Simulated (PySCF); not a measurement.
Gas-phase reaction: 3 AlCl2OH = 3 AlHCl2 + O3

Method: PySCF energies plus ideal-gas RRHO corrections (1 bar). † marks an energy on the PBE0/def2-TZVP geometry and frequencies; other levels use their own. CCSD(T) freezes the core. All species are closed-shell singlets. AlCl2OH, AlHCl2: computed as isolated molecules; such fragments, hydroxides, amides, oligomers or adducts are transient or little studied in the gas. CCSD(T) isn't extrapolated to the basis-set limit. Strong static correlation: O3. Warning, large T1 diagnostic: O3 (CCSD(T)/def2-TZVPP†).

```tsv
level	ΔH°(298 K), kJ
BLYP/def2-TZVP†	…
CCSD(T)/def2-TZVPP†	…
M06-2X/def2-TZVP†	1307
PBE0/def2-QZVP†	1221
PBE0/def2-SVP†	1169
PBE0/def2-TZVP	…
r2SCAN/def2-TZVP†	…
ωB97M-V/def2-TZVP†	1242
```

### Question
Some entries are withheld; supply them.

### Answer

- BLYP/def2-TZVP†, ΔH°(298 K), kJ: 1110
- CCSD(T)/def2-TZVPP†, ΔH°(298 K), kJ: 1234
- PBE0/def2-TZVP, ΔH°(298 K), kJ: 1203
- r2SCAN/def2-TZVP†, ΔH°(298 K), kJ: 1200
